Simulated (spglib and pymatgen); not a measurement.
## AgBiO3 in Cmmm

Space group Cmmm (No. 65); a = 7.9496 Å, b = 10.7575 Å, c = 3.4909 Å, α = β = γ = 90.00°

```tsv
atom	site	symmetry	x	y	z
Ag	2a	mmm	0.0000	0.0000	0.0000
Ag	2b	mmm	0.0000	0.5000	0.0000
Bi	4f	..2/m	0.2500	0.2500	0.5000
O	8p	..m	0.1773	0.1326	0.0000
O	4j	m2m	0.5000	0.1423	0.5000
```

All Ag atoms are moved by 0.15 Å along [100], the rest is kept.

Question: Which space group has the crystal after this change?

Answer: Orthorhombic, point group mm2 (order 4, from 8), Pearson symbol oS20. Geometry alone; nothing is said of energy. Sites in one of the equivalent settings:

Space group Amm2 (No. 38); a = 3.4909 Å, b = 10.7575 Å, c = 7.9496 Å, α = β = γ = 90.00°

```json
[
 {"atom": "Ag", "site": "2a", "symmetry": "mm2", "x": "0.0000", "y": "0.0000", "z": "0.9811"},
 {"atom": "Ag", "site": "2a", "symmetry": "mm2", "x": "0.0000", "y": "0.0000", "z": "0.4811"},
 {"atom": "Bi", "site": "4e", "symmetry": "m..", "x": "0.5000", "y": "0.2500", "z": "0.2500"},
 {"atom": "O", "site": "4d", "symmetry": "m..", "x": "0.0000", "y": "0.3674", "z": "0.3227"},
 {"atom": "O", "site": "4d", "symmetry": "m..", "x": "0.0000", "y": "0.1326", "z": "0.1773"},
 {"atom": "O", "site": "4e", "symmetry": "m..", "x": "0.5000", "y": "0.1423", "z": "0.5000"}
]
```

Structure: Materials Project mp-775774, relaxed with DFT. Analysis: spglib and pymatgen, 0.01 Å.
